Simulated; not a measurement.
A self-consistent single point of Mo₃Si (Pmm2, 8 atoms in the cell) with the unnamed code.

Computed with PBE (plane waves, PAW; the unnamed code).

```
CELL_PARAMETERS angstrom
      4.86555     0.00000     0.00000
      0.00000     4.86555     0.00000
      0.00000     0.00000     4.86555
ATOMIC_POSITIONS crystal
  Si 0.50000 0.50000 0.51028
  Si 0.00000 0.00000 0.00000
  Mo 0.25000 0.00000 0.50000
  Mo 0.50000 0.25000 0.00000
  Mo 0.50000 0.75000 0.00000
  Mo 0.75000 0.00000 0.50000
  Mo 0.00000 0.50000 0.75000
  Mo 0.00000 0.50000 0.25000
```

Reference input (self-consistent single point, DFT, PBE, plane waves, default PAW files): basis.ecutwfc = 420 eV; kpoints.mp_grid.grid = 5 5 5; hamiltonian.xc = pbe; hamiltonian.pseudopotentials = {kind: paw} (the program's default PAW files); scf.occupations.method = fermi_dirac; scf.occupations.width = 0.1 eV. This run's input differs from it in these lines:

Input for the unnamed code:
```diff
@@ -19,3 +19,3 @@
   mp_grid:
-    grid: [5, 5, 5]
+    grid: [6, 6, 6]
 hamiltonian:
```

Output, abridged:

```
SCF iter   1: F=—  HF=-31010.275743 eV  |F-HF|=—  |Δ(HF+E_count)|=         —  Δρ=4.74e-3  dr2=1.38e-2  ethr=1.77e-3  ⟨swp⟩=5.7  Hψ=12518  notcnv=0
all-band conjugate gradients solve this SCF's bands
preconditioner: auto → Kerker (q_TF=auto, 2.628 Å⁻¹)
SCF iter   2: F=—  HF=-31010.275157 eV  |F-HF|=—  |Δ(HF+E_count)|=   5.85e-4  Δρ=2.64e-3  dr2=4.36e-3  ethr=1.50e-5  ⟨swp⟩=1.6  Hψ=4399  notcnv=0
SCF iter   3: F=—  HF=-31010.274790 eV  |F-HF|=—  |Δ(HF+E_count)|=   3.67e-4  Δρ=3.20e-4  dr2=4.96e-5  ethr=4.74e-6  ⟨swp⟩=3.0  Hψ=6503  notcnv=0
SCF iter   4: F=—  HF=-31010.274786 eV  |F-HF|=—  |Δ(HF+E_count)|=   4.15e-6  Δρ=5.67e-5  dr2=2.61e-6  ethr=5.39e-8  ⟨swp⟩=2.0  Hψ=6550  notcnv=0
iter 5 did not close the SCF: its close was put off for the readings that it lacked (scf_convergence_deferred on its scf_iter line)
SCF iter   5: F=-31010.274786 eV  HF=-31010.274786 eV  |F-HF|=4.50e-9  |Δ(HF+E_count)|=   2.96e-7  Δρ=1.11e-5  dr2=6.78e-8  ethr=2.83e-9  ⟨swp⟩=2.6  Hψ=6344  notcnv=0
SCF iter   6: F=-31010.274786 eV  HF=-31010.274786 eV  |F-HF|=2.95e-10  |Δ(HF+E_count)|=   9.43e-9  Δρ=1.68e-6  dr2=1.56e-9  ethr=7.37e-11  ⟨swp⟩=2.4  Hψ=11326  notcnv=0
SCF 1 converged in 6 iterations: F = -31010.274786 eV  dr2 = 1.56e-9
Free energy (F): -31010.274786 eV
Internal energy: -31010.144748 eV  (E = F + TS)
E sigma→0 (E₀):  -31010.209767 eV
Entropy (-TS):   -0.130038 eV (-16.255 meV/atom)
Fermi energy:    20.070728 eV
--- Forces (eV/Å), atoms counted from 1 ---
  atom   1  Si     0.00000000     0.00000000    -0.50874862
  atom   2  Si     0.00000000     0.00000000     0.03408530
  atom   3  Mo    -0.00005056     0.00000000     0.00188686
  atom   4  Mo     0.00000000    -0.01072201     0.20108345
  atom   5  Mo     0.00000000     0.01072201     0.20108345
  atom   6  Mo     0.00005056     0.00000000     0.00188686
  atom   7  Mo     0.00000000     0.00000000     0.03442967
  atom   8  Mo     0.00000000     0.00000000     0.03429409
--- Stress (GPa, compression-positive) ---
        6.810394       0.000000       0.000000
        0.000000       6.811414       0.000000
        0.000000       0.000000       6.897837
  P = ⅓ Tr σ = 6.8399 GPa (68.399 kbar)
  The stress holds the Pulay correction. Without it, at fixed plane waves, as pw.x and ABINIT print it: P = 6.7917 GPa
```

The run converged in 6 iterations. Against the reference run the free energy rises by 11.3 meV/atom, the pressure goes from 6.12 to 6.84 GPa and the largest force stays at 0.509 eV/Å.

The starting cell has typed, rounded lattice constants, without a prior relaxation at this level. Its lattice was rescaled by up to half a per cent. One atom was moved a little off its site on purpose. Spin polarisation is off. With a pressure of about 7 GPa the cell is away from its equilibrium volume at this level. The unnamed code's pressure includes its estimate of the finite-basis (Pulay) stress.
